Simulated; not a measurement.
C2H2, SMILES `[C]=C` (excited triplet) (charge 0, multiplicity 3). This triplet is an excited state, 1.44 eV above the relaxed singlet at the level frozen-core full CI/6-31g // B3LYP-D3(BJ)/def2-TZVP.

Cartesian coordinates (Å):
```xyz
4

C      1.2535    -0.1685    -0.0165
C     -0.0437     0.0059     0.0006
H     -0.4804     1.0057     0.0245
H     -0.7294    -0.8431    -0.0085
```
Charge 0, spin multiplicity 3.

Frozen-core energies in cc-pVTZ from the program at a geometry from B3LYP-D3(BJ)/def2-TZVP; the HF reference has <S^2> = 2.33 and the T1 diagnostic is 0.053.

```json
[
 {"level": "HF", "energy (Ha)": "-76.75984", "difference from CCSDT(Q) (mHa)": "286.32"},
 {"level": "MP2", "energy (Ha)": "-76.99575", "difference from CCSDT(Q) (mHa)": "50.40"},
 {"level": "CCSD", "energy (Ha)": "-77.03158", "difference from CCSDT(Q) (mHa)": "14.58"},
 {"level": "CCSD(T)", "energy (Ha)": "-77.04379", "difference from CCSDT(Q) (mHa)": "2.37"},
 {"level": "CCSDT", "energy (Ha)": "-77.04544", "difference from CCSDT(Q) (mHa)": "0.72"},
 {"level": "CCSDT(Q)", "energy (Ha)": "-77.04616", "difference from CCSDT(Q) (mHa)": "0.00"}
]
```
